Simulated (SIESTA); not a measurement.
SIESTA 5.4.2, DFT, PBE, numerical atomic orbitals DZP, PseudoDojo PBE standard norm-conserving (rewritten from UPF to PSML): WS2, long cell, atoms displaced (from the phase in space group 164, mp-1023925) (S8W4), 12 atoms, spin-polarised from a ferromagnetic start (2 μB on W), ending non-magnetic. Basis and mesh were picked for this test and aren't claimed converged.

```
Item                                                     Result
----------------------------  ---------------------------------
cell                          3.18, 3.18, 47.34 Å; 90, 90, 120°
distance to the nearest atom                     2.35 to 2.43 Å
task                                                        scf
k mesh                                                    8×8×1
PAO.BasisSize                                               DZP
PAO.EnergyShift                                         0.01 Ry
MeshCutoff                                               300 Ry
ElectronicTemperature                                     300 K
MaxSCFIterations                                            200
SCF.DM.Tolerance                                         0.0001
Spin                                                  polarized
Diag.ParallelOverK                                         true
SolutionMethod                                 diagon (default)
Diag.Algorithm                     Divide-and-Conquer (default)
SCF.H.Tolerance                              0.001 eV (default)
k-points (for each spin)                                     37
basis orbitals                                              180
electrons                                                   104
real-space mesh                                       30×30×500
```

Settings of this run: SCF.Mixer.Method = Pulay, SCF.Mixer.Weight = 0.8, SCF.Mixer.History = 6, SCF.Mix = Hamiltonian, SCF.Mixer.Variant = stable, SCF.Mix.Spin = all, SCF.Mixer.Restart = 0; 2 ranks.

```tsv
iteration	FreeEng (eV)	dDmax	dHmax (eV)
1	-10621.672559	0.811783	21.239367
2	-10019.108760	0.902118	5.764920
3	-3001.801190	0.855736	9.233075
4	-8531.991763	0.783419	1.771068
5	-10650.839084	0.745775	7.374798
6	-10653.412122	0.057223	3.553177
7	-10653.627899	0.036388	2.778487
8	-10653.998695	0.023155	1.390217
9	-10653.595362	0.043462	3.745600
10	-10654.054498	0.027322	1.107682
11	-10654.078230	0.002913	0.691300
12	-10654.106029	0.007022	0.281219
13	-10654.106816	0.001916	0.245557
14	-10654.090297	0.007264	0.636292
…	…	…	…
22	-10654.108051	0.000850	0.042517
23	-10654.108110	0.000498	0.032488
24	-10654.108127	0.000407	0.025667
25	-10654.108105	0.000445	0.032386
26	-10654.108108	0.000413	0.034374
27	-10654.108151	0.000326	0.018717
28	-10654.108135	0.000274	0.020186
29	-10654.108153	0.000238	0.009420
…	…	…	…
36	-10654.108156	0.000116	0.008879
37	-10654.108160	0.000091	0.001426
38	-10654.108160	0.000029	0.002567
39	-10654.108160	0.000034	0.001995
40	-10654.108160	0.000023	0.002605
41	-10654.108160	0.000028	0.001396
42	-10654.108160	0.000022	0.002913
43	-10654.108160	0.000030	0.000900
```

It converged after 43 SCF iterations.

Q: The cycle is slow. Which setting should be changed?

A: This is not unique; one that fits is SCF.Mixer.Weight = 0.25 (17 SCF iterations), all else kept. The other changes of this size gave: SCF.Mixer.Weight = 0.35 (25); SCF.Mixer.Weight = 0.05 (27). The first change moves the result by: energy equal as printed, forces (largest component) 0.59 meV/Å, pressure under 0.001 GPa, site moments under 0.001 μB. Counts are of single runs.
